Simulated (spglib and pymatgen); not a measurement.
# Nb2SnC in P6₃/mmc

Space group P6₃/mmc (No. 194); a = b = 3.2832 Å, c = 13.7686 Å, α = β = 90.00°, γ = 120.00°

```csv
atom,site,symmetry,x,y,z
Nb,4f,3m.,0.3333,0.6667,0.0833
Sn,2d,-6m2,0.6667,0.3333,0.2500
C,2a,-3m.,0.0000,0.0000,0.0000
```

Problem. List all atoms of the conventional cell.

Solution. 8 atoms, in fractional coordinates:

| atom | x | y | z |
|---|---|---|---|
| Nb | 0.3333 | 0.6667 | 0.0833 |
| Nb | 0.3333 | 0.6667 | 0.4167 |
| Nb | 0.6667 | 0.3333 | 0.5833 |
| Nb | 0.6667 | 0.3333 | 0.9167 |
| Sn | 0.3333 | 0.6667 | 0.7500 |
| Sn | 0.6667 | 0.3333 | 0.2500 |
| C | 0.0000 | 0.0000 | 0.0000 |
| C | 0.0000 | 0.0000 | 0.5000 |

Structure: Materials Project mp-5443, relaxed with DFT. Analysis: spglib and pymatgen, 0.01 Å.
